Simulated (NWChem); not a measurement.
|  | SMILES | formula | geometry optimised at |
|---|---|---|---|
| A | CC(=O)N(C)C | C4H9NO | B3LYP/6-31G* (spherical d) |
| B | F[Si](NC)(F)F | CH4F3NSi | PBE0/def2-SVP |
| C | N[SiH2]C(F)(F)F | CH4F3NSi | PBE0/def2-SVP |
| D | C1COCCN1 | C4H9NO | B3LYP/6-31G* (spherical d) |

Problem. Rank by dipole moment, lowest first, as NWChem gives it at PBE/def2-SVP. Flexible species stand in one conformer each, which need not be the lowest.

Solution. D (1.53 D), C (2.40 D), B (2.96 D), A (3.58 D)
